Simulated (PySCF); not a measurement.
Gas-phase reaction: 2 AlCH3 + C2H2 (acetylene) + Br2 = 2 AlBr + 4 CH2

Method: PySCF energies plus ideal-gas RRHO corrections (1 bar). † marks an energy on the PBE0/def2-TZVP geometry and frequencies; other levels use their own. MP2 and CCSD(T) freeze the core. Open shells (unrestricted): CH2 (multiplicity 3); the rest are closed-shell singlets. B3LYP is the form with VWN-RPA correlation. Br: all electrons, no relativistic terms. AlCH3: computed as isolated molecules; such fragments, hydroxides, amides, oligomers or adducts are transient or little studied in the gas. MP2 isn't extrapolated to the basis-set limit. CCSD(T) isn't extrapolated to the basis-set limit.

```tsv
level	ΔH°(298 K), kJ
B3LYP/def2-TZVP†	…
CCSD(T)/def2-TZVPP†	908
M06-2X/def2-TZVP†	905
MP2/def2-SVP†	862
PBE/def2-SVP	958
PBE0/def2-QZVP†	899
PBE0/def2-SVP†	…
LDA/def2-TZVP†	…
ωB97X-V/def2-TZVP†	…
```

Q: Some entries are withheld; supply them.

A: 
- B3LYP/def2-TZVP†, ΔH°(298 K), kJ: 917
- PBE0/def2-SVP†, ΔH°(298 K), kJ: 885
- LDA/def2-TZVP†, ΔH°(298 K), kJ: 1157
- ωB97X-V/def2-TZVP†, ΔH°(298 K), kJ: 966
